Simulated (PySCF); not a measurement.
Gas-phase reaction: 5 ZnCH₃ + CH₃ → 5 ZnH₂ + 2 C₃H₄ (allene)

Method: PySCF energies plus ideal-gas RRHO corrections (1 bar). † marks an energy on the PBE0/def2-TZVP geometry and frequencies; other levels use their own. CCSD(T) freezes the core. 6-31G* has spherical d functions here. Open shells (unrestricted): ZnCH₃ (multiplicity 2), CH₃ (multiplicity 2); the rest are closed-shell singlets. Zn: all electrons, no relativistic terms. ZnCH₃, ZnH₂: computed as isolated molecules; such fragments, hydroxides, amides, oligomers or adducts are transient or little studied in the gas. CCSD(T) isn't extrapolated to the basis-set limit.

PBE/def2-TZVP† gives ΔH°(298 K) = -57 kJ.

**Question.** What do PBE0/def2-SVP†, HF/6-31G*, CCSD(T)/def2-TZVPP† give?

**Answer.** PBE0/def2-SVP†: -13 kJ; HF/6-31G*: 232 kJ; CCSD(T)/def2-TZVPP†: -61 kJ. For scale, ΔH°(298 K) is -57 kJ at this level, -110 kJ at ωB97M-V/def2-TZVP†, and runs from -788 to 232 kJ over the 20 levels computed.
